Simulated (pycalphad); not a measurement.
**Phase fractions of Zn-3.337Cu (wt.%)**

All values are pycalphad results on the COST 507 light-alloy database (1999) (1 atm), not direct measurements. These are 1990s assessments: newer ones move some temperatures and phases. Amounts are mole fractions of atoms. Kinetics are ignored, which matters at the lower temperatures.

```csv
T (K),liquid,hcp,hcp (Zn)
750,1.000,-,-
730,0.939,0.061,-
710,0.880,0.120,-
690,-,0.146,0.854
670,-,0.154,0.846
650,-,0.162,0.838
630,-,[?],[?]
610,-,0.176,0.824
590,-,0.182,0.818
570,-,0.188,0.812
550,-,0.193,0.807
530,-,0.197,0.803
510,-,0.202,0.798
490,-,0.205,0.795
470,-,0.209,0.791
450,-,0.211,0.789
430,-,[?],[?]
410,-,0.216,0.784
390,-,0.217,0.783
370,-,0.218,0.782
350,-,0.218,0.782
330,-,0.218,0.782
310,-,0.218,0.782
```

Q: Complete the blanks.

A: 
- 630, hcp: 0.169
- 630, hcp (Zn): 0.831
- 430, hcp: 0.214
- 430, hcp (Zn): 0.786

In Cu-Zn the hcp model also describes the ε phase near CuZn₄.
